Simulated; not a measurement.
Input and output of a self-consistent single point for Zr (P-3m1, 2 atoms in the cell) (unnamed code).

Method of the run: PBE (plane waves, PAW; the unnamed code).

```
Zr
1.0
    1.62308    -2.81125     0.00000
    1.62308     2.81125     0.00000
    0.00000     0.00000     5.17575
Zr
2
Direct
  0.33333   0.66667   0.25966
  0.66667   0.33333   0.75000
```

Reference input (self-consistent single point, DFT, PBE, plane waves, default PAW files): basis.ecutwfc = 420 eV; kpoints.mp_grid.grid = 12 12 7; hamiltonian.xc = pbe; hamiltonian.pseudopotentials = {kind: paw} (the program's default PAW files); scf.occupations.method = gaussian; scf.occupations.width = 0.1 eV. This run's input differs from it in these lines:

Input for the unnamed code:
```diff
@@ -13,3 +13,3 @@
   mp_grid:
-    grid: [12, 12, 7]
+    grid: [7, 7, 4]
 hamiltonian:
@@ -21,3 +21,3 @@
     method: gaussian
-    width: 0.1
+    width: 0.3
 output:
```

Output, abridged:

```
SCF iter   1: F=—  HF=-8367.711737 eV  |F-HF|=—  |Δ(HF+E_count)|=         —  Δρ=2.88e-3  dr2=1.88e-3  ethr=1.77e-3  ⟨swp⟩=4.4  Hψ=1705  notcnv=0
all-band conjugate gradients solve this SCF's bands
preconditioner: auto → Kerker (q_TF=auto, 2.437 Å⁻¹)
SCF iter   2: F=—  HF=-8367.710953 eV  |F-HF|=—  |Δ(HF+E_count)|=   7.83e-4  Δρ=1.74e-3  dr2=7.51e-4  ethr=7.84e-6  ⟨swp⟩=2.7  Hψ=967  notcnv=0
SCF iter   3: F=—  HF=-8367.711243 eV  |F-HF|=—  |Δ(HF+E_count)|=   2.89e-4  Δρ=3.01e-4  dr2=3.05e-5  ethr=3.13e-6  ⟨swp⟩=3.0  Hψ=816  notcnv=0
SCF iter   4: F=—  HF=-8367.711234 eV  |F-HF|=—  |Δ(HF+E_count)|=   8.25e-6  Δρ=1.12e-4  dr2=4.88e-6  ethr=1.27e-7  ⟨swp⟩=2.6  Hψ=736  notcnv=0
iter 5 did not close the SCF: its close was put off for the readings that it lacked (scf_convergence_deferred on its scf_iter line)
SCF iter   5: F=-8367.711234 eV  HF=-8367.711234 eV  |F-HF|=3.93e-9  |Δ(HF+E_count)|=   7.13e-7  Δρ=1.44e-5  dr2=7.23e-8  ethr=2.04e-8  ⟨swp⟩=2.8  Hψ=817  notcnv=0
SCF iter   6: F=-8367.711234 eV  HF=-8367.711234 eV  |F-HF|=2.09e-9  |Δ(HF+E_count)|=   9.73e-9  Δρ=3.39e-6  dr2=4.57e-9  ethr=3.01e-10  ⟨swp⟩=2.1  Hψ=1691  notcnv=0
SCF 1 converged in 6 iterations: F = -8367.711234 eV  dr2 = 4.57e-9
Free energy (F): -8367.711234 eV
Internal energy: -8367.614567 eV  (E = F + TS)
E sigma→0 (E₀):  -8367.662900 eV
Entropy (-TS):   -0.096667 eV (-48.334 meV/atom)
Fermi energy:    13.765139 eV
--- Forces (eV/Å), atoms counted from 1 ---
  atom   1  Zr    -0.00000000     0.00000000    -0.20446941
  atom   2  Zr     0.00000000     0.00000000     0.20446941
--- Stress (GPa, compression-positive) ---
       -0.725429       0.000000      -0.000000
       -0.000000      -0.725429       0.000000
       -0.000000       0.000000      -0.566691
  P = ⅓ Tr σ = -0.6725 GPa (-6.725 kbar)
  The stress holds the Pulay correction. Without it, at fixed plane waves, as pw.x and ABINIT print it: P = -0.6901 GPa
```

The run converged in 6 iterations. Against the reference run the free energy goes down by 21.6 meV/atom, the pressure hardly changes (-0.75 to -0.67 GPa) and the largest force goes from 0.174 to 0.204 eV/Å.

The starting cell has typed, rounded lattice constants, without a prior relaxation at this level. Its lattice was rescaled by up to half a per cent. One atom was moved a little off its site on purpose. The unnamed code's pressure includes its estimate of the finite-basis (Pulay) stress.
